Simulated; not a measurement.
# A single-molecule junction: pyrrole with nitrile ends, between Au atomic chains

Where do the molecule's levels lie against the Fermi level, and what passes?

Program: an electronic-structure code. Level of theory: DFT PBE, plane waves, PAW; relaxation of a junction, electrodes held but for their tips, in the first sound run; inputs show where later runs differ. Results are calculated unless marked as measured.

## (1) The structure

The cell holds 24 atoms: 12 Au, 3 N, 6 C and 3 H. Its edges and angles: a = 10.490 Å, b = 7.000 Å, c = 39.734 Å, α = 90.0°, β = 90.0°, γ = 90.0°. Electrodes: Au atomic chain; the apex atoms were set 11.134 Å apart; the free molecule is N#Cc1ccc(C#N)[nH]1. Regions: lower lead, 6 atoms (6 Au); bridge, 12 atoms (3 N, 6 C and 3 H); upper lead, 6 atoms (6 Au). Vacuum lies along a and b. The structure is stacked along c, and the current runs across the ab planes.

## (2) Relaxing the junction

The bridge and the electrodes' tips relax, while 8 atoms stay at the lead's spacing, so that the ends still repeat as a lead. A lower cutoff serves here, since only the geometry is wanted.

input.yaml

```yaml
crystal:
  lattice:
    - [10.49, 0.0, 0.0]
    - [0.0, 7.0, 0.0]
    - [0.0, 0.0, 39.7339070697]
  atoms:
    - { symbol: Au, position: [0.310201322, 0.499999355, 0.0] }
    - { symbol: Au, position: [0.310201322, 0.499999355, 0.065435297] }
    - { symbol: Au, position: [0.310201322, 0.499999355, 0.130870593] }
    - { symbol: Au, position: [0.310201322, 0.499999355, 0.19630589] }
    - { symbol: Au, position: [0.310201322, 0.499999355, 0.261741187] }
    - { symbol: Au, position: [0.310201322, 0.499999355, 0.327176484] }
    - { symbol: "N", position: [0.390973122, 0.500001839, 0.378679823] }
    - { symbol: C, position: [0.433245134, 0.500003139, 0.405634153] }
    - { symbol: C, position: [0.481788797, 0.500002841, 0.439047586] }
    - { symbol: C, position: [0.607292214, 0.500003521, 0.449425786] }
    - { symbol: C, position: [0.607292206, 0.499997166, 0.485138926] }
    - { symbol: C, position: [0.481788788, 0.499998305, 0.495517121] }
    - { symbol: "N", position: [0.40637246, 0.500000365, 0.467282353] }
    - { symbol: C, position: [0.43324512, 0.499997758, 0.528930552] }
    - { symbol: "N", position: [0.390973116, 0.499998306, 0.55588488] }
    - { symbol: H, position: [0.690221898, 0.500006557, 0.433149449] }
    - { symbol: H, position: [0.690221884, 0.499993443, 0.501415264] }
    - { symbol: H, position: [0.309778102, 0.499999803, 0.46728235] }
    - { symbol: Au, position: [0.310201322, 0.499999355, 0.60738822] }
    - { symbol: Au, position: [0.310201322, 0.499999355, 0.672823516] }
    - { symbol: Au, position: [0.310201322, 0.499999355, 0.738258813] }
    - { symbol: Au, position: [0.310201322, 0.499999355, 0.80369411] }
    - { symbol: Au, position: [0.310201322, 0.499999355, 0.869129407] }
    - { symbol: Au, position: [0.310201322, 0.499999355, 0.934564703] }
kpoints:
  mp_grid: { grid: [1, 1, 1] }
scf:
  occupations: { method: fermi_dirac, width: 0.1 }
hamiltonian:
  xc: pbe
relax:
  constraints: [{ sites: [0, 1, 2, 3, 20, 21, 22, 23] }]
  f_tol: 0.07
  max_steps: 30
basis:
  ecutwfc: "340 eV"
```

Command:

```bash
$ dft run input.yaml --threads 8 --pin off --max-ram 16384MiB --backend cpu --events-out ev --progress --plain --runs-dir out
```

Numbers of over 12 decimals in the logs are rounded to 6 here.

Log:

```text
Warning: the atoms were moved onto the symmetric positions of the space group found under crystal.symmetry.tolerance 1.0e-5 (fractional; no operation is sought that the atoms, as they stand in a round, miss by more than twice it, and no atom is moved by as much as it), and the run uses the moved positions. Before a round's move an operation carried an atom to 9.45e-5 Å from where it should land, the largest such dist [...]
Warning: basis.ecutwfc = 340 eV is below the records' recommended 420 eV, and the density's cutoff is lower with it unless basis.ecutrho_ratio is high enough to keep the records' density cutoff: compare with a run at a higher cutoff
Engine: dft, aarch64-unknown-linux-gnu
Pseudopotentials: kind: paw
Pseudopotential: Au, paw, valence charge 19, recommended cutoff 420 eV (normal), Au.paw
Pseudopotential: N, paw, valence charge 5, recommended cutoff 420 eV (normal), N.paw
Pseudopotential: C, paw, valence charge 4, recommended cutoff 420 eV (normal), C.paw
Pseudopotential: H, paw, valence charge 1, recommended cutoff 420 eV (normal), H.paw
Functional definition: PBE
  parameter kappa = 0.804
  parameter beta = 0.066725
  exchange = pbe_x(kappa = kappa, mu = beta*pi^2/3)
  correlation = pbe_c(beta = beta)
Crystal: 24 atoms, lattice volume = 2917.661 Å³
Basis set: ecut = 340 eV, 41585 PW (Γ), exchange–correlation on 128×90×480 points (8 copies of the dense FFT grid, shifted against one another)
Bands: 162, of which v1, the nominal top of the filled ones, is band 135 counted from 1 (134 counted from 0)
Symmetry: 4 space group operations
Space group: Pmm2 (ITA 25), of the structure as read, at distance tolerance 1.4e-4 Å
k-points: 1
Non-local potential: Au, projectors of the file, l = 0: 3, l = 1: 2, l = 2: 2, l = 3: 1
Non-local potential: N, projectors of the file, l = 0: 2, l = 1: 2, l = 2: 1
Non-local potential: C, projectors of the file, l = 0: 2, l = 1: 2, l = 2: 1
Non-local potential: H, projectors of the file, l = 0: 2, l = 1: 1
PAW form: soft (Blöchl's): semilocal exchange-correlation on the pseudo side does not see the compensation charge
PAW one-centre angular grid: Au, 590 points (default); XC on 64 Gauss nodes
PAW one-centre angular grid: N, 110 points (default); XC on 64 Gauss nodes
PAW one-centre angular grid: C, 110 points (default); XC on 64 Gauss nodes
PAW one-centre angular grid: H, 110 points (default); XC on 64 Gauss nodes
Initial density: superposition of atomic densities (neutral atoms: chi_scale 0, normalization atom), corrected by the library's trained network
Initial wavefunctions: pseudopotential atomic-orbital guess
Functional: x = pbe(κ = 0.804, μ = 0.219515), c = pbe(β = 0.066725)
SCF iter   1: F=—  HF=-160477.735477 eV  |F-HF|=—  |Δ(HF+E_count)|=         —  Δρ=4.31e-3  dr2=4.30e0  ethr=1.77e-3  ⟨swp⟩=7.0  Hψ=694  notcnv=0  defer=9
preconditioner: auto → LDOS  [insulator: Δε(μ)=0.347 eV  Ē_g=7.352 eV  σ=0.100 eV  W_gap=0.66  n_scr=288 (ndim 8)  ℏωp=9.0 eV  f_vac=0.762  D(μ)=8.94/eV (n_scr^D=18)  ε∞_Penn≈2.5  β→1.0]
SCF iter   2: F=—  HF=-160477.269708 eV  |F-HF|=—  |Δ(HF+E_count)|=   4.66e-1  Δρ=6.62e-3  dr2=1.88e0  ethr=1.59e-3  ⟨swp⟩=3.0  Hψ=288  notcnv=0  defer=18
SCF iter   3: F=—  HF=-160476.850018 eV  |F-HF|=—  |Δ(HF+E_count)|=   4.20e-1  Δρ=2.03e-3  dr2=3.32e-1  ethr=6.95e-4  ⟨swp⟩=3.0  Hψ=292  notcnv=0  defer=17
SCF iter   4: F=—  HF=-160476.827921 eV  |F-HF|=—  |Δ(HF+E_count)|=   2.21e-2  Δρ=1.67e-3  dr2=1.72e-1  ethr=1.23e-4  ⟨swp⟩=4.0  Hψ=382  notcnv=0  defer=12
SCF iter   5: F=—  HF=-160476.793931 eV  |F-HF|=—  |Δ(HF+E_count)|=   3.40e-2  Δρ=4.57e-4  dr2=1.15e-2  ethr=6.36e-5  ⟨swp⟩=2.0  Hψ=249  notcnv=0  defer=12
SCF iter   6: F=—  HF=-160476.795387 eV  |F-HF|=—  |Δ(HF+E_count)|=   1.46e-3  Δρ=2.24e-4  dr2=3.32e-3  ethr=4.24e-6  ⟨swp⟩=2.0  Hψ=211  notcnv=0  defer=12
SCF iter   7: F=—  HF=-160476.795976 eV  |F-HF|=—  |Δ(HF+E_count)|=   5.89e-4  Δρ=1.28e-4  dr2=1.17e-3  ethr=1.23e-6  ⟨swp⟩=2.0  Hψ=175  notcnv=0  defer=12
SCF iter   8: F=—  HF=-160476.796063 eV  |F-HF|=—  |Δ(HF+E_count)|=   8.64e-5  Δρ=8.03e-5  dr2=4.20e-4  ethr=4.34e-7  ⟨swp⟩=2.0  Hψ=175  notcnv=0  defer=12
SCF iter   9: F=—  HF=-160476.796103 eV  |F-HF|=—  |Δ(HF+E_count)|=   4.05e-5  Δρ=4.36e-5  dr2=1.20e-4  ethr=1.56e-7  ⟨swp⟩=2.0  Hψ=184  notcnv=0  defer=12
SCF iter  10: F=-160476.796135 eV  HF=-160476.796136 eV  |F-HF|=9.40e-7  |Δ(HF+E_count)|=   3.32e-5  Δρ=2.12e-5  dr2=2.60e-5  ethr=3.70e-8  ⟨swp⟩=3.0  Hψ=543  notcnv=0
SCF 1 converged in 10 iterations: F = -160476.796135 eV  dr2 = 2.60e-5
  greatest PAW one-centre occupation: 1.001 electrons in one spin orbital (limit 2), on the Au atom at site 18 (counted from 0), in its partial waves of l = 0
relax step   1: F+E_penalty+E_count = -160476.79613542 eV  Δ(F+E_penalty+E_count) = +0.000e0 eV  max|allowed force component| = 1.280e0 eV/Å  Δτ_max = 0.0000 Å  (10 SCF iters, dr2 threshold 1.00e-4 eV, accepted)
Initial density: handed on by an earlier stage of this run
Initial wavefunctions: those handed on with the density
iter 1 solved again at ethr=8.61e-5 eV; its pass at ethr=3.10e-3 eV (dr2=2.33e-1 eV) is discarded
SCF iter   1: F=—  HF=-160477.175864 eV  |F-HF|=—  |Δ(HF+E_count)|=         —  Δρ=3.09e-3  dr2=2.31e-1  ethr=8.61e-5  ⟨swp⟩=1.0  Hψ=554  notcnv=0  defer=12
preconditioner: auto → LDOS  [metal: Δε(μ)=0.209 eV  Ē_g=6.644 eV  σ=0.100 eV  W_gap=0.42  n_scr=288 (ndim 8)  ℏωp=8.9 eV  f_vac=0.764  D(μ)=12.92/eV (n_scr^D=28)  β→1.0]
SCF iter   2: F=—  HF=-160477.213229 eV  |F-HF|=—  |Δ(HF+E_count)|=   3.74e-2  Δρ=2.73e-3  dr2=3.67e-1  ethr=8.54e-5  ⟨swp⟩=3.0  Hψ=392  notcnv=0  defer=12
SCF iter   3: F=—  HF=-160477.117907 eV  |F-HF|=—  |Δ(HF+E_count)|=   9.53e-2  Δρ=5.35e-4  dr2=1.06e-2  ethr=8.54e-5  ⟨swp⟩=2.0  Hψ=325  notcnv=0  defer=12
SCF iter   4: F=—  HF=-160477.118233 eV  |F-HF|=—  |Δ(HF+E_count)|=   3.26e-4  Δρ=3.88e-4  dr2=6.63e-3  ethr=3.93e-6  ⟨swp⟩=3.0  Hψ=241  notcnv=0  defer=12
SCF iter   5: F=—  HF=-160477.117322 eV  |F-HF|=—  |Δ(HF+E_count)|=   9.11e-4  Δρ=1.43e-4  dr2=9.10e-4  ethr=2.46e-6  ⟨swp⟩=2.0  Hψ=183  notcnv=0  defer=12
SCF iter   6: F=—  HF=-160477.117230 eV  |F-HF|=—  |Δ(HF+E_count)|=   9.15e-5  Δρ=4.84e-5  dr2=1.29e-4  ethr=3.37e-7  ⟨swp⟩=2.0  Hψ=195  notcnv=0  defer=12
SCF iter   7: F=-160477.117223 eV  HF=-160477.117238 eV  |F-HF|=1.52e-5  |Δ(HF+E_count)|=   7.82e-6  Δρ=1.72e-5  dr2=2.67e-5  ethr=3.70e-8  ⟨swp⟩=2.0  Hψ=523  notcnv=0
SCF 2 converged in 7 iterations: F = -160477.117223 eV  dr2 = 2.67e-5
[...]
relax step   3: F+E_penalty+E_count = -160477.30570231 eV  Δ(F+E_penalty+E_count) = -1.885e-1 eV  max|allowed force component| = 5.162e-1 eV/Å  Δτ_max = 0.1918 Å  (8 SCF iters, dr2 threshold 5.13e-5 eV, accepted)
[... from here on, the SCF cycles and remarks between the steps are left out ...]
relax step   4: F+E_penalty+E_count = -160477.39985235 eV  Δ(F+E_penalty+E_count) = -9.415e-2 eV  max|allowed force component| = 2.934e-1 eV/Å  Δτ_max = 0.1940 Å  (7 SCF iters, dr2 threshold 8.65e-5 eV, accepted)
relax step   5: F+E_penalty+E_count = -160477.44474630 eV  Δ(F+E_penalty+E_count) = -4.489e-2 eV  max|allowed force component| = 2.795e-1 eV/Å  Δτ_max = 0.1936 Å  (7 SCF iters, dr2 threshold 2.78e-5 eV, accepted)
relax step   6: F+E_penalty+E_count = -160477.50269651 eV  Δ(F+E_penalty+E_count) = -5.795e-2 eV  max|allowed force component| = 1.851e-1 eV/Å  Δτ_max = 0.2000 Å  (7 SCF iters, dr2 threshold 2.52e-5 eV, accepted)
relax step   7: F+E_penalty+E_count = -160477.53119449 eV  Δ(F+E_penalty+E_count) = -2.850e-2 eV  max|allowed force component| = 2.048e-1 eV/Å  Δτ_max = 0.1558 Å  (7 SCF iters, dr2 threshold 1.50e-5 eV, accepted)
relax step   8: F+E_penalty+E_count = -160477.56004128 eV  Δ(F+E_penalty+E_count) = -2.885e-2 eV  max|allowed force component| = 6.134e-2 eV/Å  Δτ_max = 0.1941 Å  (7 SCF iters, dr2 threshold 1.84e-5 eV, accepted)
relax step   9: F+E_penalty+E_count = -160477.56004854 eV  Δ(F+E_penalty+E_count) = -7.258e-6 eV  max|allowed force component| = 6.129e-2 eV/Å  Δτ_max = 0.0000 Å  (5 SCF iters, accepted)
relax step  10: F+E_penalty+E_count = -160477.58149726 eV  Δ(F+E_penalty+E_count) = -2.145e-2 eV  max|allowed force component| = 9.274e-2 eV/Å  Δτ_max = 0.1953 Å  (11 SCF iters, accepted)
relax step  11: F+E_penalty+E_count = -160477.59715296 eV  Δ(F+E_penalty+E_count) = -1.566e-2 eV  max|allowed force component| = 1.002e-1 eV/Å  Δτ_max = 0.1950 Å  (8 SCF iters, dr2 threshold 8.59e-6 eV, accepted)
relax step  12: F+E_penalty+E_count = -160477.60662208 eV  Δ(F+E_penalty+E_count) = -9.469e-3 eV  max|allowed force component| = 6.000e-2 eV/Å  Δτ_max = 0.1943 Å  (8 SCF iters, dr2 threshold 1.00e-5 eV, accepted)
relax step  13: F+E_penalty+E_count = -160477.60662380 eV  Δ(F+E_penalty+E_count) = -1.721e-6 eV  max|allowed force component| = 5.997e-2 eV/Å  Δτ_max = 0.0000 Å  (5 SCF iters, accepted)
relax step  14: F+E_penalty+E_count = -160477.60737005 eV  Δ(F+E_penalty+E_count) = -7.463e-4 eV  max|allowed force component| = 9.575e-2 eV/Å  Δτ_max = 0.1951 Å  (11 SCF iters, accepted)
relax step  15: F+E_penalty+E_count = -160477.61079380 eV  Δ(F+E_penalty+E_count) = -3.424e-3 eV  max|allowed force component| = 1.938e-2 eV/Å  Δτ_max = 0.0268 Å  (6 SCF iters, dr2 threshold 9.16e-6 eV, accepted)
iter 1 solved again at ethr=1.32e-9 eV; its pass at ethr=3.10e-3 eV (dr2=3.58e-6 eV) is discarded
SCF iter   1: F=—  HF=-160477.610516 eV  |F-HF|=—  |Δ(HF+E_count)|=         —  Δρ=5.66e-6  dr2=3.58e-6  ethr=1.32e-9  ⟨swp⟩=1.0  Hψ=382  notcnv=0  defer=13
preconditioner: auto → LDOS  [insulator: Δε(μ)=0.268 eV  Ē_g=6.644 eV  σ=0.100 eV  W_gap=0.55  n_scr=288 (ndim 8)  ℏωp=8.9 eV  f_vac=0.765  D(μ)=10.85/eV (n_scr^D=24)  ε∞_Penn≈2.8  β→1.0]
SCF iter   2: F=—  HF=-160477.610797 eV  |F-HF|=—  |Δ(HF+E_count)|=   2.80e-4  Δρ=5.23e-6  dr2=1.42e-6  ethr=1.32e-9  ⟨swp⟩=2.0  Hψ=275  notcnv=0  defer=13
SCF iter   3: F=—  HF=-160477.610796 eV  |F-HF|=—  |Δ(HF+E_count)|=   9.48e-8  Δρ=3.53e-6  dr2=6.31e-7  ethr=5.25e-10  ⟨swp⟩=2.0  Hψ=274  notcnv=0  defer=13
SCF iter   4: F=-160477.610796 eV  HF=-160477.610796 eV  |F-HF|=3.15e-8  |Δ(HF+E_count)|=   1.78e-9  Δρ=1.22e-6  dr2=9.30e-8  ethr=3.70e-11  ⟨swp⟩=3.0  Hψ=545  notcnv=0
SCF 16 converged in 4 iterations: F = -160477.610796 eV  dr2 = 9.30e-8
relax step  16: F+E_penalty+E_count = -160477.61079646 eV  Δ(F+E_penalty+E_count) = -2.655e-6 eV  max|allowed force component| = 1.934e-2 eV/Å  Δτ_max = 0.0000 Å  (4 SCF iters, accepted)
SCF converged after 4 iterations
Free energy (F): -160477.610796 eV
Harris-Foulkes:  -160477.610796 eV  (|F-HF|=3.15e-8)
Internal energy: -160477.225344 eV  (E = F + TS)
E sigma→0 (E₀):  -160477.418070 eV
Entropy (-TS):   -0.385453 eV (-16.061 meV/atom)
Fermi energy:    -3.392955 eV
--- Per-component energies (eV) ---
  E_band       = -7998.965286
  E_kinetic    = 8232.754829
  E_local      = -84761.772582  (includes V_loc(G=0)·N_el)
  E_nonlocal   = 1199.740914
  E_hartree    = 37833.929627
  E_xc         = -3198.833222
  E_vxc        = -3874.963813  (∫ρ·V_xc dr)
  E_paw        = -117470.559301  (= ΣΔE_a)
  E_vpaw       = -4462.622264  (= ΣTr[D̂ρ^β])
  E_aug_tail   = 0.039118  (compensation charges beyond the density's cutoff)
  E_ewald      = -2312.524726
  E_smearing   = -0.385453  (= −TS)
  E_closure    = 0.000000  (closes the sum)
  Σ components = -160477.610796   (vs F -160477.610796, Δ=0.00e0)
--- Forces (eV/Å), atoms counted from 1 ---
  atom   1  Au     0.01428118    -0.00000000     0.03310159
  atom   2  Au    -0.03311216    -0.00000000    -0.09871247
  atom   3  Au    -0.06953832     0.00000000     0.23657157
  atom   4  Au     0.08361768    -0.00000000     0.33276316
  atom   5  Au     0.00839091     0.00000000     0.00969093
  atom   6  Au    -0.00218503    -0.00000000    -0.00193086
  atom   7  N     -0.01533128    -0.00000000    -0.01714459
  atom   8  C      0.01933970     0.00000000     0.00391617
  atom   9  C     -0.01351762    -0.00000000    -0.01091356
  atom  10  C      0.00104681     0.00000000     0.01084429
  atom  11  C      0.00104681     0.00000000    -0.01084429
  atom  12  C     -0.01351762     0.00000000     0.01091356
  atom  13  N      0.01796040     0.00000000    -0.00000000
  atom  14  C      0.01933970    -0.00000000    -0.00391617
  atom  15  N     -0.01533128     0.00000000     0.01714459
  atom  16  H     -0.00183523     0.00000000    -0.00217897
  atom  17  H     -0.00183523     0.00000000     0.00217897
  atom  18  H     -0.00006509     0.00000000     0.00000000
  atom  19  Au    -0.00218503    -0.00000000     0.00193086
  atom  20  Au     0.00839091     0.00000000    -0.00969093
  atom  21  Au     0.08361768    -0.00000000    -0.33276316
  atom  22  Au    -0.06953832     0.00000000    -0.23657157
  atom  23  Au    -0.03311216    -0.00000000     0.09871247
  atom  24  Au     0.01428118    -0.00000000    -0.03310159
  max |Σ_I F_I| component: 2.09e-4 eV/Å
--- Relaxed structure (16 steps of the walk, 16 accepted, 0 SCFs on fresh bases) ---
  F+E_penalty+E_count = -160477.61079646 eV   max|allowed force component| = 1.934e-2 eV/Å
  atoms:
    - { symbol: Au, position: [0.310201322, 0.5, 1.1249999797476504e-9] }
    - { symbol: Au, position: [0.310201322, 0.5, 0.065435] }
    - { symbol: Au, position: [0.310201322, 0.5, 0.130870594125] }
    - { symbol: Au, position: [0.310201322, 0.5, 0.196306] }
    - { symbol: Au, position: [0.220653, 0.5, 0.260421] }
    - { symbol: Au, position: [0.263310, 0.5, 0.324095] }
    - { symbol: N, position: [0.284868, 0.500000, 0.375894] }
    - { symbol: C, position: [0.304462, 0.500000, 0.404971] }
    - { symbol: C, position: [0.346841, 0.500000, 0.438793] }
    - { symbol: C, position: [0.474141, 0.500000, 0.449662] }
    - { symbol: C, position: [0.474141, 0.500000, 0.484903] }
    - { symbol: C, position: [0.346841, 0.500000, 0.495772] }
    - { symbol: N, position: [0.270295, 0.500000, 0.467282] }
    - { symbol: C, position: [0.304462, 0.500000, 0.529594] }
    - { symbol: N, position: [0.284868, 0.500000, 0.558671] }
    - { symbol: H, position: [0.556243, 0.500000, 0.433036] }
    - { symbol: H, position: [0.556243, 0.500000, 0.501529] }
    - { symbol: H, position: [0.173581, 0.500000, 0.467282] }
    - { symbol: Au, position: [0.263310, 0.5, 0.610470] }
    - { symbol: Au, position: [0.220653, 0.5, 0.674144] }
    - { symbol: Au, position: [0.310201322, 0.5, 0.738258814125] }
    - { symbol: Au, position: [0.310201322, 0.5, 0.803694] }
    - { symbol: Au, position: [0.310201322, 0.5, 0.869129] }
    - { symbol: Au, position: [0.310201322, 0.5, 0.934565] }
```

It took 48 s on 8 threads of Arm Neoverse V2, shared host; peak memory 1.6 GiB; 5.6 min of CPU time.

The steps of the relaxation:

```csv
step,energy less that of the first step (eV),largest force component (eV/Å)
1,0.0000,1.2801
2,-0.3211,0.9059
3,-0.5096,0.5162
4,-0.6037,0.2934
5,-0.6486,0.2795
6,-0.7066,0.1851
7,-0.7351,0.2048
8,-0.7639,0.0613
9,-0.7639,0.0613
10,-0.7854,0.0927
11,-0.8010,0.1002
12,-0.8105,0.0600
13,-0.8105,0.0600
14,-0.8112,0.0957
15,-0.8147,0.0194
16,-0.8147,0.0193
```

Forces are held to the 4 operations that the run works with; a distortion that breaks them can't arise in this run.

The atoms that moved most (Å):

```csv
atom,dx,dy,dz,length
H18,-1.429,0.000,0.000,1.429
N13,-1.427,0.000,0.000,1.427
C9,-1.416,0.000,-0.010,1.416
C12,-1.416,0.000,0.010,1.416
H16,-1.405,0.000,-0.005,1.405
H17,-1.405,0.000,0.005,1.405
C10,-1.397,0.000,0.009,1.397
C11,-1.397,0.000,-0.009,1.397
```

Final coordinates:

```cif
data_structure
_symmetry_space_group_name_H-M 'P 1'
_symmetry_Int_Tables_number 1
_cell_length_a 10.4900
_cell_length_b 7.0000
_cell_length_c 39.7339
_cell_angle_alpha 90.000
_cell_angle_beta 90.000
_cell_angle_gamma 90.000
_cell_volume 2917.66
loop_
_atom_site_label
_atom_site_type_symbol
_atom_site_fract_x
_atom_site_fract_y
_atom_site_fract_z
_atom_site_occupancy
Au1 Au 0.31020 0.50000 0.00000 1
Au2 Au 0.31020 0.50000 0.06544 1
Au3 Au 0.31020 0.50000 0.13087 1
Au4 Au 0.31020 0.50000 0.19631 1
Au5 Au 0.22065 0.50000 0.26042 1
Au6 Au 0.26331 0.50000 0.32409 1
N7 N 0.28487 0.50000 0.37589 1
C8 C 0.30446 0.50000 0.40497 1
C9 C 0.34684 0.50000 0.43879 1
C10 C 0.47414 0.50000 0.44966 1
C11 C 0.47414 0.50000 0.48490 1
C12 C 0.34684 0.50000 0.49577 1
N13 N 0.27030 0.50000 0.46728 1
C14 C 0.30446 0.50000 0.52959 1
N15 N 0.28487 0.50000 0.55867 1
H16 H 0.55624 0.50000 0.43304 1
H17 H 0.55624 0.50000 0.50153 1
H18 H 0.17358 0.50000 0.46728 1
Au19 Au 0.26331 0.50000 0.61047 1
Au20 Au 0.22065 0.50000 0.67414 1
Au21 Au 0.31020 0.50000 0.73826 1
Au22 Au 0.31020 0.50000 0.80369 1
Au23 Au 0.31020 0.50000 0.86913 1
Au24 Au 0.31020 0.50000 0.93456 1
```

Numbers from this step:

```
energy at zero smearing : -160477.4181 eV
```

The largest force component on a free atom ends at 0.019 eV/Å, under the limit of 0.07. The apex atoms end 11.38 Å apart, and their nearest bridge atoms lie at 2.07 Å (Au–N) and 2.07 Å (Au–N).

[end of part 1 of 3]

[Logs are printed without paths, hosts, clocks, repeated set-up lines and the standing remarks that a program may print on its own settings, such as how far it seeks lower states.]

[Hosts, paths, dates, database ids (printed as entryN), source tags and the programs' standing remarks are cut or masked in the printed files.]
